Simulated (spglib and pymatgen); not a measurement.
Simulated powder pattern, Co Kα, λ = 1.79026 Å (kinematic, ideal powder, no thermal factors, no anomalous dispersion; the 14 strongest lines at most, above 1 %, up to 2θ = 90°):

```json
[
 {"2θ (°)": "22.36", "I/Imax (%)": "15"},
 {"2θ (°)": "24.46", "I/Imax (%)": "24"},
 {"2θ (°)": "29.93", "I/Imax (%)": "100"},
 {"2θ (°)": "37.44", "I/Imax (%)": "5.3"},
 {"2θ (°)": "39.25", "I/Imax (%)": "13"},
 {"2θ (°)": "44.26", "I/Imax (%)": "27"},
 {"2θ (°)": "45.64", "I/Imax (%)": "8.5"},
 {"2θ (°)": "46.20", "I/Imax (%)": "11"},
 {"2θ (°)": "50.13", "I/Imax (%)": "21"},
 {"2θ (°)": "57.20", "I/Imax (%)": "43"},
 {"2θ (°)": "65.46", "I/Imax (%)": "21"},
 {"2θ (°)": "66.33", "I/Imax (%)": "8.7"},
 {"2θ (°)": "71.15", "I/Imax (%)": "16"},
 {"2θ (°)": "79.87", "I/Imax (%)": "7.4"}
]
```

**Question.** Pick the candidate that matches the pattern.
A. SrLiGaF6, P-31c (No. 163), a = b = 5.2319 Å, c = 10.4680 Å, α = β = 90.00°, γ = 120.00°
B. LiV3(OF3)2, P2₁/c (No. 14), a = 5.6102 Å, b = 4.6898 Å, c = 10.5047 Å, α = γ = 90.00°, β = 96.87°
C. SrLiCrF6, P-31c (No. 163), a = b = 5.2872 Å, c = 10.5152 Å, α = β = 90.00°, γ = 120.00°
D. SrLiVF6, P-31c (No. 163), a = b = 5.3300 Å, c = 10.4992 Å, α = β = 90.00°, γ = 120.00°

**Answer.** D, SrLiVF6, P-31c (No. 163), a = b = 5.3300 Å, c = 10.4992 Å, α = β = 90.00°, γ = 120.00°

Other candidates: SrLiGaF6, DFT-relaxed, Materials Project mp-1208619; SrLiCrF6, DFT-relaxed, Materials Project mp-1208634; LiV3(OF3)2, DFT-relaxed, Materials Project mp-867665.

The structure is the DFT-relaxed one (GGA, GGA+U or r2SCAN) of Materials Project entry mp-1208625. Analysis: spglib and pymatgen, 0.01 Å.
